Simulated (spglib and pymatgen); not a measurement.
Total pair distribution g(r) of the ideal crystal, all pairs weighted alike, broadened by a Gaussian of σ = 0.08 Å:

```
r (Å) | g(r)
      2.0 |  0.00
      2.1 |  0.02
      2.2 | ### 0.44
      2.3 | ################## 2.92
      2.4 | ############################## 4.91
      2.5 | #################### 3.30
      2.6 | ############## 2.30
      2.7 | ###### 1.04
      2.8 | # 0.15
      2.9 | # 0.22
      3.0 | ###### 0.96
      3.1 | ######## 1.30
      3.2 | ### 0.57
      3.3 | ## 0.30
      3.4 | ### 0.48
      3.5 | ## 0.30
      3.6 | # 0.10
      3.7 | ## 0.34
      3.8 | ##### 0.79
      3.9 | ####### 1.07
      4.0 | ########### 1.79
      4.1 | ############## 2.35
      4.2 | ######## 1.38
      4.3 | ### 0.47
      4.4 | ##### 0.86
      4.5 | ##### 0.86
      4.6 | ##### 0.87
      4.7 | ######## 1.33
      4.8 | ###### 1.02
      4.9 | ######## 1.24
      5.0 | ########## 1.61
      5.1 | ####### 1.08
      5.2 | ## 0.40
      5.3 | #### 0.59
      5.4 | ###### 1.00
      5.5 | #### 0.65
      5.6 | ### 0.42
      5.7 | ##### 0.80
      5.8 | ########### 1.73
      5.9 | ########### 1.76
      6.0 | ##### 0.82
```

Q: Which structure gives this pair distribution?
A) NdCo9Si2, I4₁/amd, origin choice 1 (No. 141), a = b = 9.6720 Å, c = 6.2686 Å, α = β = γ = 90.00°
B) Nd2Si3Rh, P6₃/mmc (No. 194), a = b = 8.2776 Å, c = 8.3358 Å, α = β = 90.00°, γ = 120.00°
C) Nd3(SiNi3)2, Im-3m (No. 229), a = b = c = 8.9245 Å, α = β = γ = 90.00°

A: A, NdCo9Si2, I4₁/amd, origin choice 1 (No. 141), a = b = 9.6720 Å, c = 6.2686 Å, α = β = γ = 90.00°

Other candidates: Nd3(SiNi3)2, DFT-relaxed, Materials Project mp-1190765; Nd2Si3Rh, DFT-relaxed, Materials Project mp-5082.

Structure: Materials Project mp-1191853, relaxed with DFT. (spglib and pymatgen; tolerance 0.01 Å.)
